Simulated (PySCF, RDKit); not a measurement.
Isomers of C3H4O. All species are isolated molecules in the gas phase. One relaxed conformer stands for each flexible species; it need not be the lowest. Strings in code marks are SMILES.

Quantity: electronic energy of isomers of C3H4O relative to `C=CC=O` (C–C–C–O torsion 180°), in kJ/mol. Force-field values (RDKit) are differences of steric energies, which aren't made for comparing isomers with other bonds.

Level 1: B3LYP/3-21G // PBE-D3(BJ)/def2-TZVP (PySCF)
Level 2: PBE/6-31G* // PBE-D3(BJ)/def2-TZVP (PySCF)
Level 3: HF/6-31G* // PBE-D3(BJ)/def2-TZVP (PySCF)
Level 4: UFF, relaxed from the DFT geometry (RDKit)

```
species                           level 1  level 2  level 3  level 4
--------------------------------  -------  -------  -------  -------
`OC1C=C1` (H–O–C–C torsion 114°)    244.3    191.8    219.9    424.1
`OC1=CC1` (H–O–C–C torsion 180°)    215.1    178.4    222.9    414.7
`C#COC`                             146.2    190.1    189.7    -3.13
`O=C1CC1`                            78.2     62.1     92.1    726.6
`C#CCO`                             142.6    161.7    150.1     0.14
```
